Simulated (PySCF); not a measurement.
Gas-phase reaction: 3 SiCl + O₃ = Si₃O₃ + 3 Cl

Computed with PySCF (xtb for GFN2) and rigid-rotor harmonic-oscillator thermochemistry at 1 bar. † marks an energy on the PBE0/def2-TZVP geometry and frequencies; other levels use their own. MP2 freezes the core. Open shells (unrestricted): SiCl (multiplicity 2, electronic degeneracy 4), Cl (multiplicity 2, electronic degeneracy 6); the rest are closed-shell singlets. GFN2 has no spin-polarisation term. Spin-orbit splitting is ignored; it lowers the true energy and changes the entropy of SiCl, Cl. Si₃O₃: computed as isolated molecules; such fragments, hydroxides, amides, oligomers or adducts are transient or little studied in the gas. MP2 isn't extrapolated to the basis-set limit; its ΔH°(298 K) is -950.0 kJ in def2-SVP and -981.4 kJ in def2-TZVPP. The harmonic model lacks anharmonicity and excited electronic states, which grow with temperature; levels with a mode under 35 cm⁻¹ are left out. Strong static correlation: O₃. Soft modes under 120 cm⁻¹ make the harmonic entropy rough for Si₃O₃.

ΔH° and ΔS° at 298 K: GFN2-xTB -1044 kJ, -124 J/K; MP2/def2-TZVPP† -981 kJ, -118 J/K; PBE0/def2-TZVP -913 kJ, -118 J/K.

### Question
With the heat capacities included, give log10 K (1 bar) at 1000, 1200, 1600, 1800, 2000 K from GFN2-xTB, MP2/def2-TZVPP†, PBE0/def2-TZVP.

### Answer
```csv
T (K),GFN2-xTB,MP2/def2-TZVPP†,PBE0/def2-TZVP
1000,48.6,45.7,42.1
1200,39.7,37.3,34.3
1600,28.6,26.9,24.7
1800,24.9,23.5,21.5
2000,22.0,20.7,19.0
```
